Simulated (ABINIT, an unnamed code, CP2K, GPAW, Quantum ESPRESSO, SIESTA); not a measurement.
# One structure in several programs: AgPt (P-6m2, 2 atoms in the cell)

Self-consistent single point, at a second geometry (lattice scaled by 0.98). First geometry:

```
AgPt
1.0
    2.78305     0.00000     0.00000
   -1.39152     2.41019     0.00000
    0.00000     0.00000     4.79511
Ag Pt
1 1
Direct
  0.00000   0.00000   0.50000
  0.66667   0.33333   0.00000
```

Shared settings, as the unnamed code writes them: kpoints.mp_grid.grid = 11 11 6; scf.occupations.method = gaussian; scf.occupations.width = 0.1 eV. Potentials and cutoffs stand in the table.

```
code                                                                                                                                      model  ΔF from the first geometry (meV/atom)  pressure (GPa)       cutoff
----------------  -----------------------------------------------------------------------------------------------------------------------------  -------------------------------------  --------------  -----------
unnamed                                                                                                 PBEsol, default PAW files made with PBE                                    7.5            7.80      default
ABINIT                                                                                       PBEsol, PAW (JTH v2.0 PBE PAW, files made for PBE)                                   11.5            8.53       571 eV
SIESTA            GGA PBEsol, numerical atomic orbitals DZP, PseudoDojo PBEsol standard norm-conserving potentials (rewritten from UPF to PSML)                                   -8.1            4.89  grid 300 Ry
GPAW                                                                                      PBEsol, GPAW PAW datasets PBEsol (made by gpaw-setup)                                    7.5            7.78       600 eV
Quantum ESPRESSO                                                                             PBEsol, PSlibrary ultrasoft (PBE) pseudopotentials                                   17.2            8.72        50 Ry
CP2K                                                                 PBEsol, GPW, DZVP-MOLOPT-SR-GTH basis, GTH-PBE potentials (GTH_POTENTIALS)                                   17.9            9.99  grid 500 Ry
```

For Quantum ESPRESSO (by 1.1 GPa) the energy change implies a higher mean pressure, against the two pressures, than for the other programs: a sign of finite-basis (Pulay) stress.

On the unnamed code's run: spin-orbit coupling is off. Spin polarisation is off.

The spread over the programs that give each value: ΔF from the first geometry within 26.0 meV/atom; pressure within 5.10 GPa.

SIESTA and CP2K use small atom-centred bases, whose incompleteness enters pressures, forces and empty levels differently from a plane-wave cutoff. The unnamed code's pressure is given at a fixed set of plane waves, as the other plane-wave codes print theirs; with its correction for the finite basis it is 7.86 GPa. In the pressure, SIESTA (by 3.27) and CP2K (by 1.83) lie more than 1 GPa from the median of the plane-wave programs.

The starting cell comes from a database of computed structures (which also holds hypothetical and non-ambient phases and stackings), without a prior relaxation at this level. For this run, on top of that: lattice scaled by 0.98.

Left out of this page: Elk and FLEUR (not drawn, or without a comparable value).

Keys are those of the unnamed code.
